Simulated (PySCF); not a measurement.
MgFI, SMILES [F][Mg][I].

The structure is a stationary point at PBE0-D3(BJ)/def2-TZVP. The def2 effective core potentials stand for the cores of I; spin–orbit coupling is left out.

The numbers are results of PySCF with B3LYP/def2-TZVPD, not measurements.

Gas-phase values at a fixed geometry.

Q: Estimate the frontier levels, gap, dipole moment and polarisability. (An estimate is asked for; the answer gives what the named calculation found.)

A: 
The highest occupied level comes out as -7.63 eV. The lowest empty level is -2.16 eV and the orbital gap is 5.47 eV. The dipole moment is 0.62 D, the quadrupole, principal values (traceless, Buckingham form, about the centre of nuclear charge) is -16.51, 8.26, 8.26 D·Å and the mean static polarisability comes out as 58.3 bohr³ (8.63 Å³). The polarisability, principal values is 52.0, 52.0, 70.8 bohr³.
